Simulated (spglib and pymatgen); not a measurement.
Space group Cmcm (No. 63); a = 2.905 Å, b = 9.353 Å, c = 7.305 Å, α = 90.00°, β = 90.00°, γ = 90.00°

| atom | site | symmetry | x | y | z |
|---|---|---|---|---|---|
| Re | 8f | m.. | 0.0000 | 0.1337 | 0.5648 |
| Re | 4c | m2m | 0.0000 | 0.5761 | 0.2500 |
| B | 4c | m2m | 0.0000 | 0.2548 | 0.2500 |

In the conventional cell, repeated periodically, the B atom at (0.0000, 0.2548, 0.2500) of the first cell is replaced by Sc; no atom relaxes.

Which space group has the crystal after this change?

Orthorhombic, point group mm2 (order 4, from 8), Pearson symbol oP16. Geometry alone; nothing is said of energy. Sites in one of the equivalent settings:

Space group Pmm2 (No. 25); a = 2.9048 Å, b = 7.3049 Å, c = 9.3533 Å, α = β = γ = 90.00°

```
atom  site  symmetry       x       y       z
----  ----  --------  ------  ------  ------
Re      2h       m..  0.5000  0.3148  0.6337
Re      2g       m..  0.0000  0.1852  0.8663
Re      1a       mm2  0.0000  0.0000  0.5761
Re      1d       mm2  0.5000  0.5000  0.9239
Sc      1b       mm2  0.0000  0.5000  0.7452
B       1c       mm2  0.5000  0.0000  0.7548
Re      2g       m..  0.0000  0.3148  0.1337
Re      2h       m..  0.5000  0.1852  0.3663
Re      1c       mm2  0.5000  0.0000  0.0761
Re      1b       mm2  0.0000  0.5000  0.4239
B       1d       mm2  0.5000  0.5000  0.2452
B       1a       mm2  0.0000  0.0000  0.2548
```

The structure is the DFT-relaxed one (GGA, GGA+U or r2SCAN) of Materials Project entry mp-15671. Worked out with spglib and pymatgen to 0.01 Å.
